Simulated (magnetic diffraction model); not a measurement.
**Magnetic neutron pattern of VNiIO2**

Space group P1 (no. 1), a = 4.3910 Å, b = 4.6890 Å, c = 6.5750 Å, α = 71.82°, β = 70.97°, γ = 89.65°.

```
site  atom       x       y       z
  1a     I  0.2255  0.2641  0.5925
  1a    Ni  0.4290  0.4318  0.2031
  1a     V  0.0420  0.0325  0.9632
  1a     O  0.4947  0.9924  0.1014
  1a     O  0.0033  0.5098  0.0494
```

The compound is invented for this exercise: a known structure type with other elements, its cell scaled to their sizes and not relaxed.

Only Ni and V are taken to order (form factors of Ni2+ and V3+); orders and moment sizes are assumed, and not adapted to the symmetry. Radiation: neutrons of λ = 2.52 Å, 2° to 45°; isotropic B of 0.5 Å² (I), 0.59 Å² (Ni), 0.61 Å² (V) and 0.71 Å² (O). Simulated constant-wavelength pattern: nuclear and magnetic terms add, the magnetic one as |2.695 fm × Σ f S⊥ exp(2πi Q·r) exp(−B s²)|², summed over all Q at one angle with the factor 1/(sin²θ cos θ). For a modulated order the moment at position r is S exp(−2πi k·r) + c.c., with S = m/2 for a sine wave of amplitude m and S = m(u + iv)/2 for moments turning in a plane, u and v being orthogonal unit vectors in it; the phase factor of the sum at Q = H + k is then exp(2πi H·r). Free-ion form factors, Sears's scattering lengths of 1992, no absorption; a label names one of the reflections at its angle. The strongest nuclear line in the range is 100, and lines under 0.2 are left out.

Assume the order k = (0 0 0.298), moments turning in the plane of [100] and [010], 1.57 μB on Ni and 1.91 μB on V; signs + at (0.4290, 0.4318, 0.2031), − at (0.0420, 0.0325, 0.9632).

Q: Where does magnetic intensity appear, and how strong is it?

```
2θ (°)         index  nuclear  magnetic
  7.33   (0 0 0.298)      0.0       2.0
 17.33   (0 0 0.702)      0.0      17.6
 24.78       (0 0 1)    100.0       0.0
 31.37   (0 1 0.298)      0.0       4.6
 31.90   (0 1 0.702)      0.0       4.1
 32.34   (0 0 1.298)      0.0       4.4
 33.05       (0 1 0)     47.6       0.0
 33.69   (1 0 0.298)      0.0       3.8
 33.80   (1 0 0.702)      0.0       3.7
 34.29       (0 1 1)     33.0       0.0
 35.55       (1 0 0)     40.0       0.0
 35.81       (1 0 1)     47.4       0.0
 36.28  (0 1 -0.298)      0.0       4.0
 38.10   (0 1 1.298)      0.0       3.4
 38.85  (1 0 -0.298)      0.0       3.3
 39.24   (1 0 1.298)      0.0       3.1
 42.56  (0 1 -0.702)      0.0       0.8
 42.84   (0 0 1.702)      0.0       4.6
 44.95   (0 1 1.702)      0.0       0.4
```

The strongest magnetic line in the range is (0 0 0.702) at 17.33° (17.6). On top of the Lorentz factor, which all lines share, magnetic lines fade with angle because f falls: for Ni2+ it is 0.92, 0.73, 0.52 and 0.21 at sin θ/λ = 0.1, 0.2, 0.3 and 0.5 Å⁻¹, while nuclear lengths stay constant. The order has no net moment.

[Logs are printed without paths, hosts, clocks, repeated set-up lines and the standing remarks that a program may print on its own settings, such as how far it seeks lower states.]
